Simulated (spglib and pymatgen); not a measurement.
## YbAl$_{2}$Ni structure problem

An unreduced description of a crystal follows.

```yaml
crystal:
  lattice:
    - [-1.33648, 6.44099, 2.76626]
    - [5.45958, -7.00690, 0.54341]
    - [5.17854, 1.18116, -0.24829]
  atoms:
    - { symbol: Al, position: [0.84003, 0.54998, 0.96703] }
    - { symbol: Al, position: [0.45403, 0.54998, 0.96703] }
    - { symbol: Al, position: [0.62775, 0.22370, 0.64075] }
    - { symbol: Al, position: [0.01375, 0.22370, 0.64075] }
    - { symbol: Ni, position: [0.26394, 0.66689, 0.08394] }
    - { symbol: Ni, position: [0.20384, 0.10679, 0.52384] }
    - { symbol: Yb, position: [0.93038, 0.83333, 0.25038] }
    - { symbol: Yb, position: [0.53740, 0.94035, 0.35740] }
```

Question: Find the space group, the conventional cell and the occupied Wyckoff positions.

Answer: Orthorhombic, point group mmm, Pearson symbol oS16; the primitive cell holds 8 atoms. Sites, in one of the equivalent choices of origin:

Space group Cmcm (No. 63); a = 4.1019 Å, b = 9.8118 Å, c = 7.1362 Å, α = β = γ = 90.00°

```csv
atom,site,symmetry,x,y,z
Yb,4c,m2m,0.0000,0.4465,0.2500
Al,8f,m..,0.0000,0.1631,0.0570
Ni,4c,m2m,0.0000,0.7199,0.2500
```

Structure: Materials Project mp-12782, relaxed with DFT. (spglib and pymatgen; tolerance 0.01 Å.)
